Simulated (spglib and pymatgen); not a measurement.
Total pair distribution g(r) of the ideal crystal, all pairs weighted alike, broadened by a Gaussian of σ = 0.08 Å:

```tsv
r (Å)	g(r)
2.5	0.00
2.6	0.02
2.7	0.54
2.8	3.09
2.9	4.09
3.0	1.30
3.1	0.13
3.2	0.61
3.3	2.92
3.4	3.15
3.5	0.78
3.6	0.04
3.7	0.03
3.8	0.45
3.9	1.67
4.0	1.29
4.1	0.21
4.2	0.01
4.3	0.00
4.4	0.00
4.5	0.18
4.6	1.87
4.7	4.49
4.8	2.71
4.9	0.48
5.0	0.03
5.1	0.00
5.2	0.00
5.3	0.06
5.4	0.92
5.5	3.20
5.6	2.75
5.7	1.29
5.8	1.24
5.9	0.43
6.0	0.21
```

Problem. Which structure gives this pair distribution?
A. EuCuSb, P6₃/mmc (No. 194), a = b = 4.4738 Å, c = 8.5702 Å, α = β = 90.00°, γ = 120.00°
B. Eu(ZnSb)2, P-3m1 (No. 164), a = b = 4.5109 Å, c = 7.5225 Å, α = β = 90.00°, γ = 120.00°
C. Eu(MgSb)2, P-3m1 (No. 164), a = b = 4.7073 Å, c = 7.7164 Å, α = β = 90.00°, γ = 120.00°

Solution. C, Eu(MgSb)2, P-3m1 (No. 164), a = b = 4.7073 Å, c = 7.7164 Å, α = β = 90.00°, γ = 120.00°

Other candidates: EuCuSb, DFT-relaxed, Materials Project mp-22292; Eu(ZnSb)2, DFT-relaxed, Materials Project mp-1069042.

Structure: Materials Project mp-582736, relaxed with DFT. Analysis: spglib and pymatgen, 0.01 Å.
